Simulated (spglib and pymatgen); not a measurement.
```cif
data_Ba2Pd4Sb4
_chemical_formula_sum 'Ba2 Sb4 Pd4'
_space_group_name_H-M_alt 'I4/mmm'
_space_group_IT_number 139
_space_group_name_Hall '-I 4 2'
_cell_length_a 4.74596
_cell_length_b 4.74596
_cell_length_c 11.15585
_cell_angle_alpha 90.000
_cell_angle_beta 90.000
_cell_angle_gamma 90.000
loop_
_atom_site_label
_atom_site_type_symbol
_atom_site_symmetry_multiplicity
_atom_site_Wyckoff_symbol
_atom_site_fract_x
_atom_site_fract_y
_atom_site_fract_z
_atom_site_occupancy
Ba1 Ba 2 a 0.00000 0.00000 0.00000 1
Sb1 Sb 4 e 0.00000 0.00000 0.36384 1
Pd1 Pd 4 d 0.00000 0.50000 0.25000 1
```

Question: How many optical modes are there at Γ, of which symmetry, and which show in IR and Raman spectra?

Answer: Point group 4/mmm, 5 atoms in the primitive cell, 15 modes. Γ = A1g + B1g + 2Eg + 3A2u + 3Eu. Acoustic: A2u + Eu. IR active: 2A2u + 2Eu. Raman active: A1g + B1g + 2Eg. Silent: none. (Labels as in phonopy's character tables, standard setting.)

Structure: Materials Project mp-6963, relaxed with DFT. Worked out with spglib and pymatgen to 0.01 Å.
